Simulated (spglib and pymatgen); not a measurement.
```
CELL_PARAMETERS angstrom
      0.00000     4.45268     4.45268
      4.45268     0.00000     4.45268
      4.45268     4.45268     0.00000
ATOMIC_POSITIONS crystal
  Cs 0.75000 0.75000 0.75000
  Cs 0.25000 0.25000 0.25000
  Na 0.50000 0.50000 0.50000
  Ru 0.00000 0.00000 0.00000
  F  0.77036 0.22964 0.22964
  F  0.22964 0.77036 0.77036
  F  0.22964 0.77036 0.22964
  F  0.77036 0.22964 0.77036
  F  0.22964 0.22964 0.77036
  F  0.77036 0.77036 0.22964
```

Q: Give it as an XYZ file.

A: 
```xyz
10
Lattice="0.0000 4.4527 4.4527 4.4527 0.0000 4.4527 4.4527 4.4527 0.0000" Properties=species:S:1:pos:R:3 pbc="T T T"
Cs     6.6790     6.6790     6.6790
Cs     2.2263     2.2263     2.2263
Na     4.4527     4.4527     4.4527
Ru     0.0000     0.0000     0.0000
F      2.0450     4.4527     4.4527
F      6.8603     4.4527     4.4527
F      4.4527     2.0450     4.4527
F      4.4527     6.8603     4.4527
F      4.4527     4.4527     2.0450
F      4.4527     4.4527     6.8603
```

Structure: Materials Project mp-1112013, relaxed with DFT. By spglib and pymatgen, symprec 0.01 Å.
